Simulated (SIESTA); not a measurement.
Worked example: self-consistent single point of Na (Im-3m, 1 atom in the cell) in SIESTA.

Level of theory: GGA PBE, numerical atomic orbitals TZP, PseudoDojo PBE standard norm-conserving potentials (rewritten from UPF to PSML) run with SIESTA.

```
Na
1.0
   -2.14065     2.14065     2.14065
    2.14065    -2.14065     2.14065
    2.14065     2.14065    -2.14065
Na
1
Cartesian
  0.00000   0.00000   0.00000
```

Reference input (self-consistent single point, DFT, GGA PBE, numerical atomic orbitals TZP, PseudoDojo PBE standard norm-conserving potentials (rewritten from UPF to PSML)): XC.functional = GGA; XC.authors = PBE; potentials = PseudoDojo PBE standard; PAO.BasisSize = TZP; PAO.EnergyShift = 0.01 Ry; MeshCutoff = 300 Ry; kgrid.MonkhorstPack = 11 11 11; OccupationFunction = FD; ElectronicTemperature = 100 meV; MaxSCFIterations = 150; SCF.Mixer.Method = Pulay; SCF.Mixer.Weight = 0.2. This run's input differs from it in these lines:

```diff
@@ -26,5 +26,5 @@
 %block kgrid.MonkhorstPack
-   11   0   0  0.0
-    0  11   0  0.0
-    0   0  11  0.0
+   23   0   0  0.5
+    0  23   0  0.5
+    0   0  23  0.5
 %endblock kgrid.MonkhorstPack
```

The program printed (abridged):

```
        iscf     Eharris(eV)        E_KS(eV)     FreeEng(eV)     dDmax    Ef(eV) dHmax(eV)
   scf:    1    -1243.571566    -1243.247195    -1243.263129  0.715191 -3.101867  2.373168
   scf:    2    -1243.266767    -1243.257095    -1243.273017  0.059065 -3.124835  1.804615
   scf:    3    -1243.280967    -1243.270032    -1243.285916  0.160448 -3.197582  0.018430
   scf:    4    -1243.269994    -1243.270014    -1243.285899  0.004928 -3.205455  0.068564
   scf:    5    -1243.270044    -1243.270031    -1243.285917  0.005606 -3.203206  0.000770
   scf:    6    -1243.270031    -1243.270031    -1243.285917  0.000085 -3.203179  0.000124
mix: Pulay -- inversion failed, > SVD [rank/size] 2 / 5
   scf:    7    -1243.270031    -1243.270031    -1243.285917  0.000011 -3.203181  0.000002
mix: Pulay -- inversion failed, > SVD [rank/size] 2 / 6
   scf:    8    -1243.270031    -1243.270031    -1243.285917  0.000000 -3.203182  0.000000
SCF Convergence by DM+H criterion
max |DM_out - DM_in|         :     0.0000001903
max |H_out - H_in|      (eV) :     0.0000001467
SCF cycle converged after 8 iterations

Using DM_out to compute the final energy and forces

siesta: E_KS(eV) =            -1243.2700

siesta: E_KS - E_eggbox =     -1243.2700

siesta: Atomic forces (eV/Ang):
     1   -0.000000    0.000000    0.000000
   Tot   -0.000000    0.000000    0.000000
   Max    0.000000
   Res    0.000000    sqrt( Sum f_i^2 / 3N )
   Max    0.000000    constrained

Stress tensor Voigt[x,y,z,yz,xz,xy] (kbar):        3.21        3.21        3.21        0.32        0.32        0.32
(Free)E + p*V (eV/cell)    -1243.3645
Target enthalpy (eV/cell)    -1243.2859

siesta: Program's energy decomposition (eV):
siesta: FreeEng =     -1243.285917

siesta: Stress tensor (static) (eV/Ang**3):
siesta:     0.002003    0.000201    0.000201
siesta:     0.000201    0.002003    0.000201
siesta:     0.000201    0.000201    0.002003

siesta: Cell volume =         39.237108 Ang**3

siesta: Pressure (static):
siesta:                Solid            Molecule  Units
siesta:          -0.00002181         -0.00002181  Ry/Bohr**3
siesta:          -0.00200250         -0.00200250  eV/Ang**3
siesta:          -3.20836313         -3.20836313  kBar
```

The run converged in 8 iterations. Against the reference run the free energy goes up by 1.3 meV/atom and the pressure moves little (-0.33 to -0.32 GPa).

The starting cell has typed, rounded lattice constants, without a prior relaxation at this level. Its lattice was rescaled by up to half a per cent. Values carry the incompleteness of an atom-centred basis.
